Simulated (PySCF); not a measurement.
Gas-phase reaction: 4 SiH2Cl + 2 SiH2 ⇌ 2 SiHCl2 + i-Si4H10

Method: PySCF energies plus ideal-gas RRHO corrections (1 bar). † marks an energy on the PBE0/def2-TZVP geometry and frequencies; other levels use their own. MP2 freezes the core. 6-31G* has spherical d functions here. Open shells (unrestricted): SiH2Cl (multiplicity 2), SiHCl2 (multiplicity 2); the rest are closed-shell singlets. B3LYP is the form with VWN-RPA correlation. SiH2Cl, SiHCl2: computed as isolated molecules; such fragments, hydroxides, amides, oligomers or adducts are transient or little studied in the gas. MP2 isn't extrapolated to the basis-set limit; its ΔH°(298 K) is -791.0 kJ in def2-SVP and -816.9 kJ in def2-TZVPP. The harmonic model lacks anharmonicity and excited electronic states, which grow with temperature; levels with a mode under 35 cm⁻¹ are left out. Internal rotation in i-Si4H10 is treated as a harmonic vibration of one conformer, which makes the entropy rough.

```json
[
 {"level": "B3LYP/6-31G*", "ΔE electronic, kJ": "-780", "ΔH°(298 K), kJ": "-746", "ΔS°(298 K), J/K": "-460", "ΔG°(1800 K), kJ": "27"},
 {"level": "BLYP/def2-TZVP†", "ΔE electronic, kJ": "-744", "ΔH°(298 K), kJ": "-710", "ΔS°(298 K), J/K": "-461", "ΔG°(1800 K), kJ": "63"},
 {"level": "HF/def2-TZVP†", "ΔE electronic, kJ": "-676", "ΔH°(298 K), kJ": "-643", "ΔS°(298 K), J/K": "-461", "ΔG°(1800 K), kJ": "131"},
 {"level": "M06-2X/def2-TZVP†", "ΔE electronic, kJ": "-804", "ΔH°(298 K), kJ": "-771", "ΔS°(298 K), J/K": "-461", "ΔG°(1800 K), kJ": "2"},
 {"level": "MP2/def2-TZVPP†", "ΔE electronic, kJ": "-850", "ΔH°(298 K), kJ": "-817", "ΔS°(298 K), J/K": "-461", "ΔG°(1800 K), kJ": "-44"},
 {"level": "PBE/def2-SVP", "ΔE electronic, kJ": "-846", "ΔH°(298 K), kJ": "-813", "ΔS°(298 K), J/K": "-461", "ΔG°(1800 K), kJ": "-43"},
 {"level": "PBE0/def2-SVP†", "ΔE electronic, kJ": "-856", "ΔH°(298 K), kJ": "-822", "ΔS°(298 K), J/K": "-461", "ΔG°(1800 K), kJ": "-49"},
 {"level": "PBE0/def2-TZVP", "ΔE electronic, kJ": "-847", "ΔH°(298 K), kJ": "-814", "ΔS°(298 K), J/K": "-461", "ΔG°(1800 K), kJ": "-41"},
 {"level": "r2SCAN/def2-TZVP†", "ΔE electronic, kJ": "-861", "ΔH°(298 K), kJ": "-828", "ΔS°(298 K), J/K": "-461", "ΔG°(1800 K), kJ": "-55"},
 {"level": "LDA/def2-TZVP†", "ΔE electronic, kJ": "-947", "ΔH°(298 K), kJ": "-914", "ΔS°(298 K), J/K": "-461", "ΔG°(1800 K), kJ": "-140"},
 {"level": "ωB97M-V/def2-TZVP†", "ΔE electronic, kJ": "-826", "ΔH°(298 K), kJ": "-793", "ΔS°(298 K), J/K": "-461", "ΔG°(1800 K), kJ": "-19"}
]
```
ΔH° is lowest at LDA/def2-TZVP† and highest at HF/def2-TZVP†. No reference value is set beside these.
